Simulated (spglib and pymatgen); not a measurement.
Simulated powder pattern, Cu Kα1, λ = 1.54056 Å (kinematic, ideal powder, no thermal factors, no anomalous dispersion; the 14 strongest lines at most, above 1 %, up to 2θ = 90°):

```json
[
 {"2θ (°)": "22.23", "I/Imax (%)": "19"},
 {"2θ (°)": "23.30", "I/Imax (%)": "6.8"},
 {"2θ (°)": "31.64", "I/Imax (%)": "45"},
 {"2θ (°)": "32.42", "I/Imax (%)": "100"},
 {"2θ (°)": "39.67", "I/Imax (%)": "21"},
 {"2θ (°)": "45.36", "I/Imax (%)": "30"},
 {"2θ (°)": "47.64", "I/Imax (%)": "9.7"},
 {"2θ (°)": "56.85", "I/Imax (%)": "40"},
 {"2θ (°)": "58.32", "I/Imax (%)": "20"},
 {"2θ (°)": "66.09", "I/Imax (%)": "9.0"},
 {"2θ (°)": "67.88", "I/Imax (%)": "13"},
 {"2θ (°)": "75.13", "I/Imax (%)": "7.6"},
 {"2θ (°)": "75.55", "I/Imax (%)": "8.4"},
 {"2θ (°)": "85.46", "I/Imax (%)": "6.8"}
]
```

Which structure gives this pattern?
A) Ba4Gd(CuO3)3, Pm-3n (No. 223), a = b = c = 8.1975 Å, α = β = γ = 90.00°
B) Ba5Gd8Zn4O21, I4/m (No. 87), a = b = 14.0502 Å, c = 5.8157 Å, α = β = γ = 90.00°
C) Ba2YFeO5, P2₁/c (No. 14), a = 7.9372 Å, b = 6.1806 Å, c = 14.8077 Å, α = γ = 90.00°, β = 120.37°
D) BaGdFe2O5, P4/mmm (No. 123), a = b = 3.9956 Å, c = 7.6292 Å, α = β = γ = 90.00°

D, BaGdFe2O5, P4/mmm (No. 123), a = b = 3.9956 Å, c = 7.6292 Å, α = β = γ = 90.00°

Other candidates: Ba5Gd8Zn4O21, DFT-relaxed, Materials Project mp-16538; Ba2YFeO5, DFT-relaxed, Materials Project mp-1204162; Ba4Gd(CuO3)3, DFT-relaxed, Materials Project mp-1214933.

Structure: Materials Project mp-20989, relaxed with DFT. Analysis: spglib and pymatgen, 0.01 Å.
